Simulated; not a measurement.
Isomers of C3H3NO, B3LYP-D3(BJ)/def2-TZVP minima from an xTB search, which can miss the lowest.
Isomer 1, SMILES c1cocn1 (charge 0, multiplicity 1, Z-matrix in Å and degrees):
```
C
C 1 1.3501
O 1 1.3690 2 107.83
C 3 1.3553 1 104.34 2 0.00
N 4 1.2880 3 114.35 1 0.00
H 1 1.0742 2 135.26 5 -180.00
H 2 1.0762 1 129.08 6 0.00
H 4 1.0769 5 128.70 2 180.00
```
Isomer 2, SMILES c1cnoc1 (charge 0, multiplicity 1):
```xyz
8

C      0.00877     0.73248    -0.26736
C      1.08358    -0.14374     0.04012
N      0.66818    -1.30444     0.46834
O     -0.72487    -1.22584     0.45551
C     -1.08624    -0.01183     0.01667
H      0.05098     1.74145    -0.63597
H      2.14474     0.03556    -0.03737
H     -2.14515     0.17636    -0.03995
```

Cores are frozen in the correlated methods. MP2 and its Hartree–Fock in cc-pVQZ are density fitted.

Codes used: unnamed code (Gaussian orbitals). Values without a source in brackets are computed.

The energy of isomer 2 above isomer 1 is E(isomer 2) − E(isomer 1). Total energies (hartree):

```
level                isomer 2      isomer 1
---------------  ------------  ------------
HF/cc-pVTZ       -244.6740800  -244.7194922
MP2/cc-pVTZ      -245.5837818  -245.6215033
HF/cc-pVQZ       -244.6905765  -244.7362254
MP2/cc-pVQZ      -245.6612560  -245.6992075
CCSD(T)/cc-pVTZ  -245.6387348  -245.6756761
```

Problem. Work out the energy of isomer 2 above isomer 1 at the basis-set limit: extrapolate the MP2 correlation part as X⁻³, take Hartree–Fock from the larger set, and add the CCSD(T) − MP2 difference of cc-pVTZ.

Solution. 
1. Differences (1 hartree = 627.509 kcal/mol): HF/cc-pVTZ 28.497; MP2/cc-pVTZ 23.671; HF/cc-pVQZ 28.645; MP2/cc-pVQZ 23.815; CCSD(T)/cc-pVTZ 23.181.
2. Correlation parts, MP2 less HF: -4.826 in cc-pVTZ (X = 3), -4.830 in cc-pVQZ (X = 4).
3. Limit (4³·(-4.830) − 3³·(-4.826))/(4³ − 3³) = -4.833; with HF/cc-pVQZ it gives 23.812.
4. CCSD(T) less MP2 in cc-pVTZ: -0.490.
Result: 23.32 kcal/mol, against 23.67 at MP2/cc-pVTZ. It is an estimate of this method's limit, not of the exact value.

The program is a first-principles code.
